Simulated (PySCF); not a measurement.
Gas-phase reaction: 2 Ca + Br2 = 2 CaBr

Method: PySCF energies plus ideal-gas RRHO corrections (1 bar). The comparison is the NASA 1993 polynomial table, which mixes measured and estimated data. † marks an energy on the PBE0/def2-TZVP geometry and frequencies; other levels use their own. MP2 and CCSD(T) freeze the core. 6-31G* has spherical d functions here. Open shells (unrestricted): CaBr (multiplicity 2); the rest are closed-shell singlets. B3LYP is the form with VWN-RPA correlation. For Ca the outer core is correlated in a valence basis, which is rough. Br: all electrons, no relativistic terms. MP2 isn't extrapolated to the basis-set limit. CCSD(T) isn't extrapolated to the basis-set limit. The table's entry may be an old estimate for CaBr (not checked at source).

| level | ΔH°(298 K), kJ |
|---|---|
| table | -485.3 |
| B3LYP/6-31G* | -419.7 |
| BLYP/def2-TZVP† | -496.1 |
| CCSD(T)/def2-TZVPP† | -467.5 |
| M06-2X/def2-TZVP† | [?] |
| MP2/def2-TZVPP† | -500.0 |
| PBE/def2-SVP | [?] |
| PBE0/def2-SVP† | -542.0 |
| PBE0/def2-TZVP | [?] |
| r2SCAN/def2-TZVP† | [?] |

Question: Some entries are withheld; supply them.

Answer: 
- M06-2X/def2-TZVP†, ΔH°(298 K), kJ: -505.4
- PBE/def2-SVP, ΔH°(298 K), kJ: -527.1
- PBE0/def2-TZVP, ΔH°(298 K), kJ: -532.1
- r2SCAN/def2-TZVP†, ΔH°(298 K), kJ: -592.1
